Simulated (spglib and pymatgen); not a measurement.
Space group P6₃/mmc (No. 194); a = b = 5.3957 Å, c = 8.7754 Å, α = β = 90.00°, γ = 120.00°

```csv
atom,site,symmetry,x,y,z
Ho,4f,3m.,0.3333,0.6667,0.0625
Re,2a,-3m.,0.0000,0.0000,0.0000
Re,6h,mm2,0.3418,0.1709,0.2500
```

All Ho atoms are moved by 0.15 Å along [100], the rest is kept.

### Question
What space group results, and how do the sites split?

### Answer
Orthorhombic, point group mm2 (order 4, from 24), Pearson symbol oS24. Geometry alone; nothing is said of energy. Sites in one of the equivalent settings:

Space group Ama2 (No. 40); a = 8.7754 Å, b = 9.3456 Å, c = 5.3957 Å, α = 90.00°, β = 90.00°, γ = 90.00°

| atom | site | symmetry | x | y | z |
|---|---|---|---|---|---|
| Ho | 8c | 1 | 0.0625 | 0.1667 | 0.5278 |
| Re | 4a | ..2 | 0.0000 | 0.0000 | 0.0000 |
| Re | 4b | m.. | 0.2500 | 0.4145 | 0.2436 |
| Re | 4b | m.. | 0.7500 | 0.0855 | 0.2564 |
| Re | 4b | m.. | 0.2500 | 0.1709 | 0.0000 |

The structure is the DFT-relaxed one (GGA, GGA+U or r2SCAN) of Materials Project entry mp-1102328. Analysis: spglib and pymatgen, 0.01 Å.
